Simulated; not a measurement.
CF₃I, triplet, at the geometry of the source list (a higher spin typed on purpose: for a closed-shell molecule this is an excited state) (core potentials on I). Base run: B3LYP/def2-SV(P) run with an electronic-structure code.

Geometry (Å):
```xyz
5

F     -0.6270     1.2094    -0.2342
C     -0.1531    -0.0025    -0.0066
F     -0.6591    -0.4402     1.1324
F     -0.5627    -0.7989    -0.9775
I      2.0018     0.0323     0.0860
```
Charge 0, spin multiplicity 3.
Orbitals are unrestricted.
All else is at the program's defaults.

The base run was repeated with changes; each row names its change, and settings that it needs were set with it.

```tsv
change	basis functions	E (Eh)	outcome
base	82	-634.99389	converged
basis = x2c-TZVPall; relativity = spin-free X2C	-	-	cut at the time limit
basis = jorge-DZP-DKH; relativity = spin-free X2C	108	-7447.94353	converged
basis = x2c-TZVPall; relativity = spin-free X2C; nucleus = Gaussian	-	-	cut at the time limit
basis = x2c-TZVPall; relativity = none	-	-	cut at the time limit
basis = jorge-DZP-DKH; relativity = none	108	-7181.78719	converged
basis = jorge-DZP-DKH; relativity = spin-free X2C; nucleus = Gaussian	108	-7447.74125	converged
```

Absolute energies of different levels of theory aren't comparable as measures of quality.

The program warned in this series: the basis is contracted for relativity, which the run leaves out.

Basis sets contracted for a relativistic Hamiltonian are a mismatch without it, so the rows without relativity aren't non-relativistic limits. No row has spin-orbit coupling; sets with core potentials leave out the core electrons.
